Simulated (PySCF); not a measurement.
Gas-phase reaction: ZrCl4.H2O + ClO → ZrCl2(OH)2 + 3 Cl

Computed with PySCF and rigid-rotor harmonic-oscillator thermochemistry at 1 bar. † marks an energy on the PBE0/def2-TZVP geometry and frequencies; other levels use their own. Open shells (unrestricted): ClO (multiplicity 2, electronic degeneracy 4), Cl (multiplicity 2, electronic degeneracy 6); the rest are closed-shell singlets. Spin-orbit splitting is ignored; it lowers the true energy and changes the entropy of ClO, Cl. B3LYP is the form with VWN-RPA correlation. Zr: scalar-relativistic def2 core potential, no spin-orbit coupling. Adducts (ZrCl4.H2O) have no counterpoise correction, and HF, PBE, BLYP, B3LYP and PBE0 lack dispersion. ZrCl4.H2O, ZrCl2(OH)2: computed as isolated molecules; such fragments, hydroxides, amides, oligomers or adducts are transient or little studied in the gas. The harmonic model lacks anharmonicity and excited electronic states, which grow with temperature; levels with a mode under 35 cm⁻¹ are left out. Soft modes under 120 cm⁻¹ make the harmonic entropy rough for ZrCl4.H2O, ZrCl2(OH)2.

```json
[
 {"level": "B3LYP/def2-TZVP†", "ΔE electronic, kJ": "282", "ΔH°(298 K), kJ": "275", "ΔS°(298 K), J/K": "227", "ΔG°(1800 K), kJ": "-146"},
 {"level": "BLYP/def2-TZVP†", "ΔE electronic, kJ": "294", "ΔH°(298 K), kJ": "287", "ΔS°(298 K), J/K": "227", "ΔG°(1800 K), kJ": "-134"},
 {"level": "M06-2X/def2-TZVP†", "ΔE electronic, kJ": "318", "ΔH°(298 K), kJ": "311", "ΔS°(298 K), J/K": "227", "ΔG°(1800 K), kJ": "-110"},
 {"level": "PBE/def2-SVP", "ΔE electronic, kJ": "343", "ΔH°(298 K), kJ": "337", "ΔS°(298 K), J/K": "222", "ΔG°(1800 K), kJ": "-73"},
 {"level": "PBE/def2-TZVP†", "ΔE electronic, kJ": "356", "ΔH°(298 K), kJ": "350", "ΔS°(298 K), J/K": "227", "ΔG°(1800 K), kJ": "-72"},
 {"level": "PBE0/def2-SVP†", "ΔE electronic, kJ": "300", "ΔH°(298 K), kJ": "294", "ΔS°(298 K), J/K": "227", "ΔG°(1800 K), kJ": "-128"},
 {"level": "PBE0/def2-TZVP", "ΔE electronic, kJ": "323", "ΔH°(298 K), kJ": "316", "ΔS°(298 K), J/K": "227", "ΔG°(1800 K), kJ": "-105"},
 {"level": "r2SCAN/def2-TZVP†", "ΔE electronic, kJ": "341", "ΔH°(298 K), kJ": "335", "ΔS°(298 K), J/K": "227", "ΔG°(1800 K), kJ": "-86"}
]
```
ΔH° is lowest at B3LYP/def2-TZVP† and highest at PBE/def2-TZVP†. No reference value is set beside these.
